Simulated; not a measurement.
# P on Cu(100): change of the work function, part 4 of 4

How does P on the hollow site change the work function of Cu(100) as the layer fills?

Plane-wave DFT, PBE, built-in PAW.

So far, work function, upper face (eV): step 2 (the clean slab) 4.57; step 3 (37 atoms, coverage 0.111 ML, cell 3x3) 4.90; step 4 (17 atoms, coverage 0.25 ML, cell 2x2) 5.20; step 5 (18 atoms, coverage 0.5 ML, cell 2x2) 5.27.

## 6. Adsorbate added, k-mesh 12×12×1, coverage 1 ML

System of this step: Cu4P (P/Cu(100)). The cell holds 5 atoms: 4 Cu and 1 P. Its edges and angles: a = 2.553 Å, b = 2.553 Å, c = 25.092 Å, α = 90.0°, β = 90.0°, γ = 90.0°. Vacuum lies along c.

Another coverage, to see how the dipoles act on each other as their distance changes.

input.yaml reads:

```yaml
crystal:
  lattice:
    - [2.5526554801, 0.0, 0.0]
    - [0.0, 2.5526554801, 0.0]
    - [0.0, 0.0, 25.0918696505]
  atoms:
    - { symbol: Cu, position: [0.5, 0.5, 0.3586819207] }
    - { symbol: Cu, position: [0.0, 0.0, 0.4306175726] }
    - { symbol: Cu, position: [0.5, 0.5, 0.503801833] }
    - { symbol: Cu, position: [0.0, 0.0, 0.5746072193] }
    - { symbol: P, position: [0.5, 0.5, 0.6413180793] }
kpoints:
  mp_grid: { grid: [12, 12, 1] }
hamiltonian:
  xc: pbe
scf:
  occupations: { method: fermi_dirac, width: 0.1 }
  convergence: { dr2_threshold: 1.0e-08 }
efield:
  axis: 3
  dipole_correction: true
  ramp_position: 0.97
  ramp_width: 0.06
relax:
  f_tol: 0.02
  max_steps: 60
  constraints: [{ sites: [0, 1] }]
output:
  write_potential: true
  write_density: true
  volumetric_format: npy
```

Started as:

```console
$ dft run input.yaml --threads 4 --pin off --max-ram 16384MiB --backend cpu --events-out ev --progress --plain --runs-dir out
```

Numbers of over 12 decimals in the logs are rounded to 6 here.

What it wrote:

```text
[...]
Crystal: 5 atoms, lattice volume = 163.500 Å³
Basis set: ecut = 420 eV, 3215 PW (Γ), exchange–correlation on 36×36×360 points (8 copies of the dense FFT grid, shifted against one another)
Bands: 49, of which v1, the nominal top of the filled ones, is band 41 counted from 1 (40 counted from 0)
Symmetry: 8 space group operations
[...]
--- Relaxed structure (4 steps of the walk, 4 accepted, 0 SCFs on fresh bases) ---
  F+E_penalty+E_count = -27255.40441123 eV   max|allowed force component| = 1.411e-2 eV/Å
  atoms:
    - { symbol: Cu, position: [0.5, 0.5, 0.3586819207] }
    - { symbol: Cu, position: [0.0, 0.0, 0.430618] }
    - { symbol: Cu, position: [0.5, 0.5, 0.503508] }
    - { symbol: Cu, position: [0, 0.0, 0.578311] }
    - { symbol: P, position: [0.5, 0.5, 0.650640] }
[key lines of the parts left out:]
SCF converged after 8 iterations
Free energy (F): -27255.404411 eV
Fermi energy:    2.987663 eV
Dipole field:    D = -0.009896 V/Å  (p = -0.008941 e·Å, saw-weighted, corrected)
Work function:   Φ+ = 4.7539 eV   Φ− = 4.5056 eV
```

It took 34 s on 4 threads of Arm Neoverse V1, shared host; peak memory 0.55 GiB; 2.2 min of CPU time.

Step by step:

```tsv
step	energy less that of the first step (eV)	largest force component (eV/Å)
1	0.0000	0.6423
2	-0.0406	0.4105
3	-0.0672	0.0433
4	-0.0674	0.0141
```

The run keeps the 8 symmetry operations that it works with, so distortions that break them were not tested.

The atoms that moved most (Å):

```tsv
atom	dx	dy	dz	length
P5	0.000	0.000	0.234	0.234
Cu4	0.000	0.000	0.093	0.093
Cu3	0.000	0.000	-0.007	0.007
```

Final coordinates:

```cif
data_structure
_symmetry_space_group_name_H-M 'P 1'
_symmetry_Int_Tables_number 1
_cell_length_a 2.5527
_cell_length_b 2.5527
_cell_length_c 25.0919
_cell_angle_alpha 90.000
_cell_angle_beta 90.000
_cell_angle_gamma 90.000
_cell_volume 163.50
loop_
_atom_site_label
_atom_site_type_symbol
_atom_site_fract_x
_atom_site_fract_y
_atom_site_fract_z
_atom_site_occupancy
Cu1 Cu 0.50000 0.50000 0.35868 1
Cu2 Cu 0.00000 0.00000 0.43062 1
Cu3 Cu 0.50000 0.50000 0.50351 1
Cu4 Cu 0.00000 0.00000 0.57831 1
P5 P 0.50000 0.50000 0.65064 1
```

Running mean over 1.805 Å of the planar mean; the ramp of the sawtooth is left out. The electron's electrostatic potential energy less the Fermi level by z:

z (Å), electron's electrostatic potential energy less the Fermi level (eV) and a bar from the least value:
```
      3.5        4.5 ##############################
      4.0        4.5 ##############################
      4.5        4.5 ##############################
      5.0        4.5 ##############################
      5.5        4.5 ##############################
      6.0        4.5 #############################
      6.5        4.4 #############################
      7.0        4.0 #############################
      7.5        2.7 ##########################
      8.0       -1.5 ##################
      8.5       -6.2 #########
      9.0       -8.3 #####
      9.5       -8.6 ####
     10.0       -8.7 ####
     10.5       -8.8 ####
     11.0       -8.7 ####
     11.5       -8.6 #####
     12.0       -8.6 #####
     12.5       -8.7 ####
     13.0       -8.4 #####
     13.5       -8.2 #####
     14.0       -8.6 #####
     14.5       -9.3 ###
     15.0       -9.7 ##
     15.5      -10.5 #
     16.0      -10.9 
     16.5      -10.1 ##
     17.0       -6.2 #########
     17.5       -0.2 #####################
     18.0        3.5 ############################
     18.5        4.5 #############################
     19.0        4.7 ##############################
     19.5        4.7 ##############################
     20.0        4.8 ##############################
     20.5        4.8 ##############################
     21.0        4.8 ##############################
     21.5        4.8 ##############################
     22.0        4.8 ##############################
```

The relaxation took 4 steps and lowered the energy by 0.067 eV; the largest force on the free atoms ends at 0.014 eV/Å.

The covered face has 4.75 eV, +0.18 eV against the clean one; the bare back face has moved by -0.08 eV, a measure of how thin the slab is.

## 7. Work function against coverage

This step: plane-wave DFT, PBE, built-in PAW; work function against coverage.

The runs are now put side by side.

This step gave:

```yaml
work_function_of_the_clean_face: 4.571 eV
largest_change_of_the_work_function: 0.6988 eV
```

Work function of the covered face against coverage:

```tsv
coverage (adsorbates/nm²)	work function of the covered face (eV)
0.00	4.57
1.71	4.90
3.84	5.20
7.67	5.27
15.35	4.75
```

The dipole per adsorbate comes from the change of the cell's dipole. Coverage, by row:

```tsv
coverage (1/nm²)	coverage (ML)	work function (eV)	change (eV)	dipole per adsorbate, positive end outwards (debye)	mean height of the added atoms over the highest substrate atom (Å)
1.705	0.1111	4.898	0.3271	-0.581	1.264
3.837	0.25	5.196	0.6257	-0.504	1.26
7.673	0.5	5.269	0.6988	-0.26	1.389
15.35	1	4.754	0.1832	-0.045	1.815
```

## 8. Results

* work function of the clean face: 4.57 eV
* work function at 0.11 ML: 4.90 eV
* work function at 0.25 ML: 5.20 eV
* work function at 0.5 ML: 5.27 eV
* work function at 1 ML: 4.75 eV
* dipole per adsorbate at 0.11 ML, positive end outwards: -0.58 D

In words: P raises the work function of Cu(100) at the lowest coverage, by 0.33 eV: the adsorbate layer has its negative end outwards. The dipole per adsorbate falls from 0.58 to 0.04 D as the layer fills. Neighbouring dipoles depolarise each other, and heights and bonding change with coverage too. The slab has 4 layers, at the tabulated experimental lattice constant, one starting site was run, and quantum-size effects of a slab this thin can reach one or two tenths of an eV.

[Logs are printed without paths, hosts, clocks, repeated set-up lines and the standing remarks that a program may print on its own settings, such as how far it seeks lower states.]

[Hosts, paths, dates, database ids (printed as entryN), source tags and the programs' standing remarks are cut or masked in the printed files.]

[Maps of the electrostatic potential energy from the program leave out the sawtooth potential of an applied field or a dipole correction, so their vacuum need not be flat; planar profiles and work functions include it.]
